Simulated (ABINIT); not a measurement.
ABINIT 10.0.3, DFT, PBE, plane waves, JTH v2.0 PBE PAW: cubic fluorite HfO2, atoms displaced (Hf8O16), 24 atoms. Basis and mesh were picked for this test and aren't claimed converged.

- cell = 7.18, 7.18, 7.18 Å; 60, 60, 60°
- distance to the nearest atom = 2.12 to 2.20 Å
- task = scf
- ecut = 17.5 Ha
- pawecutdg = 35 Ha
- nband = 112
- k mesh (ngkpt) = 1×1×1
- shiftk = 0×0×0
- nstep = 100
- tolvrs = 1e-09
- occopt = 1
- diemac = 5
- prtwf = 0
- prtden = 0
- paral_kgb = 1
- ranks over k-points and spins (np_spkpt) = 1
- ranks over bands (npband) = 8
- ranks over FFT planes (npfft) = 1
- wfoptalg = 114
- iscf = 17 (default)
- npulayit = 7 (default)
- diemix = 0.7 (default)
- dielng = 1.07748 (default)
- kptopt = 1 (default)
- k-points after symmetry = 1
- bands = 112
- symmetry operations = 1

Machine A. It runs on a single node (Intel Xeon 6 (Granite Rapids), 96 cores on 1 socket, 2 hardware threads a core, 3 L3 cache groups, 3 NUMA nodes).

Machine B. It runs on a single node (AMD EPYC (Zen 5), 96 cores on 1 socket, no SMT, 12 L3 cache groups; 94 cores' worth of CPU time may be used).

Wall times, medians of two to five repeats, each run alone on the node (launch to exit). Processes are pinned to neighbouring cores unless said otherwise. The build: conda-forge: MPICH, OpenBLAS, FFTW3, no OpenMP, no ScaLAPACK; another build can shift the numbers. Scratch files lie in a memory file system.

All on 8 ranks. On machine A:

```csv
run,wall time on A
"bandpp = 14, nline = 4 (default)",11 s
"bandpp = 14, nline = 3",9.6 s
"bandpp = 14, nline = 2",9.0 s
"bandpp = 14, nline = 6",13 s
"bandpp = 1, nline = 4 (default)",12 s
"bandpp = 2, nline = 4 (default)",11 s
```

**Question.** What do these runs take on the other node, and does the best choice change?

**Answer.** 
| run | A | B | B over A |
|---|---|---|---|
| bandpp = 14, nline = 4 (default) | 11 s | 9.3 s | 0.88 |
| bandpp = 14, nline = 3 | 9.6 s | 8.6 s | 0.90 |
| bandpp = 14, nline = 2 | 9.0 s | 8.2 s | 0.91 |
| bandpp = 14, nline = 6 | 13 s | 11 s | 0.86 |
| bandpp = 1, nline = 4 (default) | 12 s | 11 s | 0.91 |
| bandpp = 2, nline = 4 (default) | 11 s | 9.9 s | 0.91 |

B takes 0.86 to 0.91 times the time of A. The shortest run is bandpp = 14, nline = 2 on both, with others too close to call.
